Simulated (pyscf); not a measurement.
Structures and frequencies: ωB97X-D3(BJ)/def2-SVP in PySCF.

Question: Estimate the classical barrier height and the reaction energy of H₃Ge–SeH + H₂Se → HSe–GeH₂–SeH + hydrogen (H₂) at ωB97X-D3(BJ)/def2-TZVP. The step runs on the singlet surface, breaks Ge–H, H–Se and forms Ge–Se, H–H; take the separated reactants as zero.

Answer: ΔE‡ = 45.4 kcal/mol, ΔE = -14.2 kcal/mol. ωB97M-D3(BJ)/def2-TZVP gives 49.1 kcal/mol and -8.8 kcal/mol. Zero-point energy shifts the barrier by 0.0 kcal/mol. It is a four-centre exchange, with an imaginary mode of 1401i cm⁻¹. This is the saddle that the search found; another between the same sides may lie lower. Elements up to Kr have no core potential and no relativistic terms here.
